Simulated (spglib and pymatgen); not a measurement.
Space group I4₁/amd, origin choice 1 (No. 141); a = b = 6.8016 Å, c = 6.1334 Å, α = β = γ = 90.00°

```
atom  site  symmetry       x       y       z
----  ----  --------  ------  ------  ------
Sc      4a      -4m2  0.0000  0.0000  0.0000
V       4b      -4m2  0.0000  0.0000  0.5000
O      16h       .m.  0.3068  0.0000  0.0713
```

The cell is strained by +3 % along [110]; perpendicular directions and fractional coordinates are kept.

Question: Which space group has the crystal after this change?

Answer: Orthorhombic, point group mmm (order 8, from 16), Pearson symbol oF48. Sites in one of the equivalent settings:

Space group Fddd, origin choice 1 (No. 70); a = 6.133 Å, b = 9.619 Å, c = 9.907 Å, α = 90.00°, β = 90.00°, γ = 90.00°

```json
[
 {"atom": "Sc", "site": "8b", "symmetry": "222", "x": "0.5000", "y": "0.5000", "z": "0.5000"},
 {"atom": "V", "site": "8a", "symmetry": "222", "x": "0.0000", "y": "0.0000", "z": "0.0000"},
 {"atom": "O", "site": "32h", "symmetry": "1", "x": "0.4287", "y": "0.1534", "z": "0.1534"}
]
```

Structure: Materials Project mp-19247, relaxed with DFT. Worked out with spglib and pymatgen to 0.01 Å.
